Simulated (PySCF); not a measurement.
Gas-phase reaction: 2 CuH + C5H8 (cyclic) = Cu2 + 5 CH2

Energies from PySCF, thermal terms from the rigid-rotor harmonic-oscillator model, ideal gas at 1 bar. † marks an energy on the PBE0/def2-TZVP geometry and frequencies; other levels use their own. MP2 and CCSD(T) freeze the core. 6-31G* has spherical d functions here. Open shells (unrestricted): CH2 (multiplicity 3); the rest are closed-shell singlets. B3LYP is the form with VWN-RPA correlation. Cu: all electrons, no relativistic terms. MP2 isn't extrapolated to the basis-set limit. CCSD(T) isn't extrapolated to the basis-set limit. Warning, large T1 diagnostic: Cu2, CuH (CCSD(T)/def2-SVP†).

```tsv
level	ΔH°(298 K), kJ
B3LYP/6-31G*	1766
B3LYP/def2-TZVP†	1739
CCSD(T)/def2-SVP†	1710
HF/6-31G*	1094
M06-2X/def2-TZVP†	1723
MP2/def2-SVP†	…
PBE/def2-TZVP†	…
PBE0/def2-SVP†	1795
r2SCAN/def2-TZVP†	…
LDA/def2-TZVP†	…
```

### Question
Some entries are withheld; supply them.

### Answer

- MP2/def2-SVP†, ΔH°(298 K), kJ: 1757
- PBE/def2-TZVP†, ΔH°(298 K), kJ: 1823
- r2SCAN/def2-TZVP†, ΔH°(298 K), kJ: 1692
- LDA/def2-TZVP†, ΔH°(298 K), kJ: 2155
